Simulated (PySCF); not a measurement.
Gas-phase reaction: SnH₂ + 4 H + SnCl₂ → 2 SnH₃Cl

Energies from PySCF, thermal terms from the rigid-rotor harmonic-oscillator model, ideal gas at 1 bar. † marks an energy on the PBE0/def2-TZVP geometry and frequencies; other levels use their own. MP2 freezes the core. Open shells (unrestricted): H (multiplicity 2); the rest are closed-shell singlets. B3LYP is the form with VWN-RPA correlation. Sn: scalar-relativistic def2 core potential, no spin-orbit coupling. SnH₂, SnH₃Cl: computed as isolated molecules; such fragments, hydroxides, amides, oligomers or adducts are transient or little studied in the gas. MP2 isn't extrapolated to the basis-set limit.

PBE/def2-SVP gives ΔH°(298 K) = -853 kJ.

**Question.** What do MP2/def2-TZVPP†, r2SCAN/def2-TZVP†, B3LYP/def2-TZVP† give?

**Answer.** MP2/def2-TZVPP†: -877 kJ; r2SCAN/def2-TZVP†: -912 kJ; B3LYP/def2-TZVP†: -888 kJ. For scale, ΔH°(298 K) is -853 kJ at this level, -926 kJ at ωB97M-V/def2-TZVP†, and runs from -1004 to -729 kJ over the 18 levels computed († marks an energy on the PBE0/def2-TZVP geometry).
